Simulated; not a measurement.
Dissociation curve of NaH, singlet.

Computed with full CI/def2-TZVP, frozen core.

Problem. Relative to R = 1.89 Å, what are the energies at R = 1.68, 5.17, 5.69, 6.56 Å?

Solution. 16.1 kJ/mol at 1.68 Å, 169.7 kJ/mol at 5.17 Å, 170.6 kJ/mol at 5.69 Å, 171.0 kJ/mol at 6.56 Å.
